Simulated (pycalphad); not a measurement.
Source of the numbers: pycalphad with the COST 507 light-alloy database (1999); pressure 1 atm. The database dates from 1999; later assessments differ in places, in temperatures and in the compounds included. Phase fractions are per mole of atoms.

**Question.** Give the equilibrium state of Al-2.141Sn-11.08Zn (wt.%) at 650 K.

**Answer.** 
```
T = 650.00 K, P = 101325 Pa, N = 1 mol of atoms
G = -23406 J/mol, H = 10108 J/mol, S = 51.56 J/(mol K)  (SER reference)
chemical potentials (J/mol): Al -22616, Sn -41059, Zn -36517
phase             fraction      x(Al)      x(Sn)      x(Zn)
FCC_A1              0.9932     0.9507   0.000335     0.0489
LIQUID              0.0068     0.0982     0.7279     0.1738
```

**Question.** Give the equilibrium state of Al-2.141Sn-11.08Zn (wt.%) at 425 K.

**Answer.** FCC_A1, fraction 0.979, with <0.01 Sn, 8.0 Zn wt.%; HCP_ZN, fraction 0.016, with 0.03 Sn, 99.84 Zn wt.%; BCT_A5, fraction 0.005, with 99.67 Sn, 0.25 Zn wt.%.

FCC_A1 is fcc; HCP_ZN is hcp (Zn); BCT_A5 is bct (Sn).
